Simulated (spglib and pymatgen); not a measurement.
## Bi structure problem

```yaml
crystal:
  lattice:
    - [5.54006, -3.40406, 0.00000]
    - [5.54006, 3.40406, 0.00000]
    - [0.00000, 0.00000, 6.90393]
  atoms:
    - { symbol: Bi, position: [0.70400, 0.70400, 0.50000] }
    - { symbol: Bi, position: [0.29600, 0.29600, 0.50000] }
    - { symbol: Bi, position: [0.79600, 0.79600, 0.00000] }
    - { symbol: Bi, position: [0.20400, 0.20400, 0.00000] }
    - { symbol: Bi, position: [0.66689, 0.33311, 0.83303] }
    - { symbol: Bi, position: [0.33311, 0.66689, 0.16697] }
    - { symbol: Bi, position: [0.83311, 0.16689, 0.33303] }
    - { symbol: Bi, position: [0.16689, 0.83311, 0.66697] }
```

Question: Convert this structure to an XYZ file.

Answer: 
```xyz
8
Lattice="5.5401 -3.4041 0.0000 5.5401 3.4041 0.0000 0.0000 0.0000 6.9039" Properties=species:S:1:pos:R:3 pbc="T T T"
Bi     7.8004     0.0000     3.4520
Bi     3.2797     0.0000     3.4520
Bi     8.8198     0.0000     0.0000
Bi     2.2603     0.0000     0.0000
Bi     5.5401    -1.1362     5.7512
Bi     5.5401     1.1362     1.1527
Bi     5.5401    -2.2678     2.2992
Bi     5.5401     2.2678     4.6047
```

Coordinates from mp-1078637 of the Materials Project (computed, not measured). By spglib and pymatgen, symprec 0.01 Å.
